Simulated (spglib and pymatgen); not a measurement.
Space group Fm-3m (No. 225); a = 10.9147 Å, b = 10.9147 Å, c = 10.9147 Å, α = 90.00°, β = 90.00°, γ = 90.00°

| atom | site | symmetry | x | y | z |
|---|---|---|---|---|---|
| Cs | 8c | -43m | 0.2500 | 0.2500 | 0.2500 |
| Na | 4b | m-3m | 0.5000 | 0.5000 | 0.5000 |
| Dy | 4a | m-3m | 0.0000 | 0.0000 | 0.0000 |
| Cl | 24e | 4m.m | 0.0000 | 0.0000 | 0.2422 |

**Question.** List all atoms of the conventional cell.

**Answer.** 40 atoms, in fractional coordinates:

| atom | x | y | z |
|---|---|---|---|
| Cs | 0.2500 | 0.2500 | 0.2500 |
| Cs | 0.2500 | 0.2500 | 0.7500 |
| Cs | 0.2500 | 0.7500 | 0.2500 |
| Cs | 0.2500 | 0.7500 | 0.7500 |
| Cs | 0.7500 | 0.2500 | 0.2500 |
| Cs | 0.7500 | 0.2500 | 0.7500 |
| Cs | 0.7500 | 0.7500 | 0.2500 |
| Cs | 0.7500 | 0.7500 | 0.7500 |
| Na | 0.0000 | 0.0000 | 0.5000 |
| Na | 0.0000 | 0.5000 | 0.0000 |
| Na | 0.5000 | 0.0000 | 0.0000 |
| Na | 0.5000 | 0.5000 | 0.5000 |
| Dy | 0.0000 | 0.0000 | 0.0000 |
| Dy | 0.0000 | 0.5000 | 0.5000 |
| Dy | 0.5000 | 0.0000 | 0.5000 |
| Dy | 0.5000 | 0.5000 | 0.0000 |
| Cl | 0.0000 | 0.0000 | 0.2422 |
| Cl | 0.0000 | 0.0000 | 0.7578 |
| Cl | 0.0000 | 0.2422 | 0.0000 |
| Cl | 0.0000 | 0.2578 | 0.5000 |
| Cl | 0.0000 | 0.5000 | 0.2578 |
| Cl | 0.0000 | 0.5000 | 0.7422 |
| Cl | 0.0000 | 0.7422 | 0.5000 |
| Cl | 0.0000 | 0.7578 | 0.0000 |
| Cl | 0.2422 | 0.0000 | 0.0000 |
| Cl | 0.2422 | 0.5000 | 0.5000 |
| Cl | 0.2578 | 0.0000 | 0.5000 |
| Cl | 0.2578 | 0.5000 | 0.0000 |
| Cl | 0.5000 | 0.0000 | 0.2578 |
| Cl | 0.5000 | 0.0000 | 0.7422 |
| Cl | 0.5000 | 0.2422 | 0.5000 |
| Cl | 0.5000 | 0.2578 | 0.0000 |
| Cl | 0.5000 | 0.5000 | 0.2422 |
| Cl | 0.5000 | 0.5000 | 0.7578 |
| Cl | 0.5000 | 0.7422 | 0.0000 |
| Cl | 0.5000 | 0.7578 | 0.5000 |
| Cl | 0.7422 | 0.0000 | 0.5000 |
| Cl | 0.7422 | 0.5000 | 0.0000 |
| Cl | 0.7578 | 0.0000 | 0.0000 |
| Cl | 0.7578 | 0.5000 | 0.5000 |

Coordinates from mp-1110563 of the Materials Project (computed, not measured). By spglib and pymatgen, symprec 0.01 Å.
